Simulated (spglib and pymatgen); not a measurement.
**YbTaO4: one structure**

An unreduced description of a crystal follows.

```yaml
crystal:
  lattice:
    - [-0.54489, 0.00000, 5.50115]
    - [4.51429, -5.58314, 5.50115]
    - [0.54489, 5.58314, -5.50115]
  atoms:
    - { symbol: O, position: [0.33644, 0.29363, 0.68313] }
    - { symbol: O, position: [0.36586, 0.32365, 0.35610] }
    - { symbol: O, position: [0.89760, 0.76247, 0.79492] }
    - { symbol: O, position: [0.74312, 0.32365, 0.23336] }
    - { symbol: O, position: [0.30428, 0.79249, 0.34515] }
    - { symbol: O, position: [0.99960, 0.29363, 0.84629] }
    - { symbol: O, position: [0.27486, 0.76247, 0.67218] }
    - { symbol: O, position: [0.64112, 0.79249, 0.18199] }
    - { symbol: Ta, position: [0.35864, 0.54306, 0.30242] }
    - { symbol: Ta, position: [0.28208, 0.54306, 0.72586] }
    - { symbol: Yb, position: [0.79658, 0.04306, 0.74036] }
    - { symbol: Yb, position: [0.84414, 0.04306, 0.28792] }
```

**Question.** Determine the space group and list the independent atoms.

**Answer.** Monoclinic, point group 2/m, Pearson symbol mP12; the primitive cell holds 12 atoms. Sites, in one of the equivalent choices of origin:

Space group P2/c (No. 13); a = 5.0592 Å, b = 5.5831 Å, c = 5.5281 Å, α = γ = 90.00°, β = 95.66°

| atom | site | symmetry | x | y | z |
|---|---|---|---|---|---|
| Yb | 2e | 2 | 0.0000 | 0.2262 | 0.7500 |
| Ta | 2f | 2 | 0.5000 | 0.2883 | 0.2500 |
| O | 4g | 1 | 0.7194 | 0.4386 | 0.0159 |
| O | 4g | 1 | 0.2506 | 0.0816 | 0.0977 |

The structure is the DFT-relaxed one (GGA, GGA+U or r2SCAN) of Materials Project entry mp-4574. Worked out with spglib and pymatgen to 0.01 Å.
